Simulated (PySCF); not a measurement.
Gas-phase reaction: 6 SO2 → S6 + 6 O2

Energies from PySCF (xtb for GFN2), thermal terms from the rigid-rotor harmonic-oscillator model, ideal gas at 1 bar. † marks an energy on the PBE0/def2-TZVP geometry and frequencies; other levels use their own. CCSD(T) freezes the core. 6-31G* has spherical d functions here. Open shells (unrestricted): O2 (multiplicity 3); the rest are closed-shell singlets. GFN2 has no spin-polarisation term. B3LYP is the form with VWN-RPA correlation. CCSD(T) isn't extrapolated to the basis-set limit. The harmonic model lacks anharmonicity and excited electronic states, which grow with temperature; levels with a mode under 35 cm⁻¹ are left out. Warning, large T1 diagnostic: SO2 (CCSD(T)/def2-SVP†).

ΔH° and ΔS° at 298 K: B3LYP/6-31G* 1199 kJ, 97 J/K; B3LYP/def2-TZVP† 1646 kJ, 94 J/K; CCSD(T)/def2-SVP† 1109 kJ, 94 J/K; GFN2-xTB 3142 kJ, 102 J/K; HF/6-31G* 677 kJ, 90 J/K.

Q: With the heat capacities included, give log10 K (1 bar) at 500, 800, 1200, 1800, 2000 K from B3LYP/6-31G*, B3LYP/def2-TZVP†, CCSD(T)/def2-SVP†, GFN2-xTB, HF/6-31G*.

A: 
```tsv
T (K)	B3LYP/6-31G*	B3LYP/def2-TZVP†	CCSD(T)/def2-SVP†	GFN2-xTB	HF/6-31G*
500	-119.9	-166.8	-110.7	-322.6	-65.7
800	-72.5	-101.8	-66.8	-199.1	-38.7
1200	-46.0	-65.6	-42.2	-130.4	-23.5
1800	-28.3	-41.4	-25.8	-84.5	-13.4
2000	-24.8	-36.5	-22.5	-75.3	-11.3
```
